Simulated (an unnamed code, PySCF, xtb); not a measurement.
Gas-phase reaction in SMILES: C[O][Ge]([Br])([Br])[Br] + 5 [H][H] (H2) -> 3 Br (HBr) + C (CH4) + [GeH4] (GeH4) + O (H2O)
Structures are relaxed separately at B3LYP-D3(BJ)/def2-TZVP in the unnamed code, one conformer each, not searched for the lowest. Frequencies are from the unnamed code or PySCF.

Wanted: energy of full hydrogenation (enthalpy at 298 K, with B3LYP-D3(BJ) rigid-rotor harmonic-oscillator terms), in eV. Cores are frozen in the correlated levels unless marked. No spin-orbit coupling. Frozen are the shells of the preceding noble gas and the d and f shells that filled before the atom's block. No relativistic terms. CBS(X,Y): correlation extrapolated as X^-3; Hartree-Fock from the larger set.

| level | program | energy of full hydrogenation (eV) |
|---|---|---|
| GFN2-xTB | xtb | [?] |
| PBE0/STO-3G | unnamed code | 2.69 |
| CAM-B3LYP/def2-TZVPD | unnamed code | 0.65 |
| LC-wPBE/def2-TZVPD | unnamed code | 0.63 |
| B2GP-PLYP-D3(BJ)/def2-TZVPD | unnamed code + dftd3 | [?] |
| SCS-MP2/STO-3G | unnamed code | 2.84 |
| SCS-MP2/cc-pVTZ | unnamed code | 1.28 |
| CCSD/cc-pVDZ | unnamed code | 0.49 |
| CCSD(T)/CBS(cc-pVTZ,cc-pVQZ) | unnamed code | [?] |

Task: Some entries are withheld; supply them.

Result: 
- GFN2-xTB, energy of full hydrogenation (eV): 1.23
- B2GP-PLYP-D3(BJ)/def2-TZVPD, energy of full hydrogenation (eV): 1.54
- CCSD(T)/CBS(cc-pVTZ,cc-pVQZ), energy of full hydrogenation (eV): 1.30
